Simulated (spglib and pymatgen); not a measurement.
Space group I4mm (No. 107); a = b = 4.040 Å, c = 9.491 Å, α = β = γ = 90.00°

| atom | site | symmetry | x | y | z |
|---|---|---|---|---|---|
| Tb | 2a | 4mm | 0.0000 | 0.0000 | 0.0036 |
| Co | 2a | 4mm | 0.0000 | 0.0000 | 0.6600 |
| Si | 2a | 4mm | 0.0000 | 0.0000 | 0.4283 |
| Si | 4b | 2mm. | 0.0000 | 0.5000 | 0.2615 |

Task: Describe the stacking of atomic layers parallel to (100) and the surface mesh of an ideal cut.

Result: Surface mesh 4.040 Å × 9.491 Å, angle 90.0°, area 38.34 Å². The stacking repeats (up to a lateral shift) every 2.020 Å. Layers (atoms within 0.1 Å grouped), per mesh:

| layer | height (Å) | atoms | gap to next (Å) |
|---|---|---|---|
| 1 | 0.00 | Co Si3 Tb | 2.02 |

Structure: Materials Project mp-1069044, relaxed with DFT. (spglib and pymatgen; tolerance 0.01 Å.)
